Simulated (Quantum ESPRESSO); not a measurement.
Field gradients of SiO₂ from a PBE PAW density (pw.x of a modified build of Quantum ESPRESSO, JTH datasets) with the all-electron reconstruction of Petrilli and co-workers, 22.5 Ha, k-mesh 3×3×3 through Γ:

```
CELL_PARAMETERS angstrom
      7.52579     0.00000     0.00000
      0.00000     7.52579     0.00000
      0.00000     0.00000     8.68358
ATOMIC_POSITIONS crystal
  Si 0.91597 0.08403 0.25000
  Si 0.41597 0.41597 0.00000
  Si 0.08403 0.91597 0.75000
  Si 0.58403 0.58403 0.50000
  Si 0.37980 0.82611 0.99700
  Si 0.67389 0.87980 0.74700
  Si 0.62020 0.17389 0.49700
  Si 0.32611 0.12020 0.24700
  Si 0.87980 0.67389 0.25300
  Si 0.17389 0.62020 0.50300
  Si 0.12020 0.32611 0.75300
  Si 0.82611 0.37980 0.00300
  O  0.37609 0.94463 0.15051
  O  0.55537 0.87609 0.90051
  O  0.62391 0.05537 0.65051
  O  0.44463 0.12391 0.40051
  O  0.87609 0.55537 0.09949
  O  0.05537 0.62391 0.34949
  O  0.12391 0.44463 0.59949
  O  0.94463 0.37609 0.84949
  O  0.37960 0.61590 0.45372
  O  0.88410 0.87960 0.20372
  O  0.62040 0.38410 0.95372
  O  0.11590 0.12040 0.70372
  O  0.87960 0.88410 0.79628
  O  0.38410 0.62040 0.04628
  O  0.12040 0.11590 0.29628
  O  0.61590 0.37960 0.54628
  O  0.79648 0.13625 0.39673
  O  0.36375 0.29648 0.14673
  O  0.20352 0.86375 0.89673
  O  0.63625 0.70352 0.64673
  O  0.29648 0.36375 0.85327
  O  0.86375 0.20352 0.10327
  O  0.70352 0.63625 0.35327
  O  0.13625 0.79648 0.60327
```
Geometry: a computed entry of the Materials Project; it was not checked against measured cells. It is SiO2 in P4₃2₁2. Stability against distortions was not tested. Forces on the atoms reach 0.15 eV/Å at this level.

Vzz is the sum of three terms, each taken along its main axis: the smooth valence density, the ions (nucleus and frozen core) with the augmentation charges of all other spheres, and the all-electron minus smooth density in the atom's own sphere. The split hangs on the datasets.  Cores are frozen. Against all-electron runs on small test molecules, this scheme's |Vzz| missed by −6 % on Si, −2 to +6 % on O.

```
site                                  smooth valence density  ions and other spheres  own sphere  Vzz (a.u.)
------------------------------------  ----------------------  ----------------------  ----------  ----------
Si1 (atoms 1, 2, 3, 4)                                 0.032                  -0.021         ___         ___
Si2 (atoms 5, 6, 7, 8, 9, 10, …)                      -0.048                   0.036         ___         ___
O1 (atoms 13, 14, 15, 16, 17, 18, …)                  -0.427                   0.683         ___         ___
O2 (atoms 21, 22, 23, 24, 25, 26, …)                  -0.410                   0.660         ___         ___
O3 (atoms 29, 30, 31, 32, 33, 34, …)                  -0.435                   0.693         ___         ___
```

Problem. Fill in the missing entries.

Solution. 
- Si1 (atoms 1, 2, 3, 4), own sphere: 0.081
- Si1 (atoms 1, 2, 3, 4), Vzz (a.u.): 0.093
- Si2 (atoms 5, 6, 7, 8, 9, 10, …), own sphere: -0.074
- Si2 (atoms 5, 6, 7, 8, 9, 10, …), Vzz (a.u.): -0.086
- O1 (atoms 13, 14, 15, 16, 17, 18, …), own sphere: 0.712
- O1 (atoms 13, 14, 15, 16, 17, 18, …), Vzz (a.u.): 0.968
- O2 (atoms 21, 22, 23, 24, 25, 26, …), own sphere: 0.702
- O2 (atoms 21, 22, 23, 24, 25, 26, …), Vzz (a.u.): 0.952
- O3 (atoms 29, 30, 31, 32, 33, 34, …), own sphere: 0.720
- O3 (atoms 29, 30, 31, 32, 33, 34, …), Vzz (a.u.): 0.978
